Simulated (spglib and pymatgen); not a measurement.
Total pair distribution g(r) of the ideal crystal, all pairs weighted alike, broadened by a Gaussian of σ = 0.08 Å:

(r (Å), g(r)): (1.7, 0.00); (1.8, 0.12); (1.9, 1.14); (2.0, 3.04); (2.1, 3.29); (2.2, 1.77); (2.3, 0.54); (2.4, 0.15); (2.5, 0.05); (2.6, 0.21); (2.7, 0.76); (2.8, 1.74); (2.9, 2.65); (3.0, 2.44); (3.1, 1.23); (3.2, 0.63); (3.3, 0.53); (3.4, 0.56); (3.5, 0.77); (3.6, 0.98); (3.7, 0.85); (3.8, 0.56); (3.9, 0.40); (4.0, 0.45); (4.1, 0.69); (4.2, 0.77); (4.3, 0.55); (4.4, 0.73); (4.5, 1.48); (4.6, 1.97); (4.7, 1.91); (4.8, 1.64); (4.9, 1.65); (5.0, 1.41); (5.1, 1.20); (5.2, 1.27); (5.3, 0.80); (5.4, 0.31); (5.5, 0.14); (5.6, 0.20); (5.7, 0.33); (5.8, 0.59); (5.9, 0.95); (6.0, 1.04)

**Question.** To which candidate does the pair distribution belong?
A. Zr(MoO4)2, P-3m1 (No. 164), a = b = 5.8798 Å, c = 6.0120 Å, α = β = 90.00°, γ = 120.00°
B. Li2MoO3, P-1 (No. 2), a = 4.9312 Å, b = 4.9360 Å, c = 5.2117 Å, α = 82.14°, β = 71.19°, γ = 62.86°
C. LiMnO2, C2/m (No. 12), a = 5.4407 Å, b = 2.8099 Å, c = 5.3578 Å, α = γ = 90.00°, β = 116.23°
D. LiCrO2, R-3m, hexagonal axes (No. 166), a = b = 2.9193 Å, c = 14.2527 Å, α = β = 90.00°, γ = 120.00°

**Answer.** B, Li2MoO3, P-1 (No. 2), a = 4.9312 Å, b = 4.9360 Å, c = 5.2117 Å, α = 82.14°, β = 71.19°, γ = 62.86°

Other candidates: LiCrO2, DFT-relaxed, Materials Project mp-18793; Zr(MoO4)2, DFT-relaxed, Materials Project mp-510456; LiMnO2, DFT-relaxed, Materials Project mp-754656.

Structure: Materials Project mp-694855, relaxed with DFT. Worked out with spglib and pymatgen to 0.01 Å.
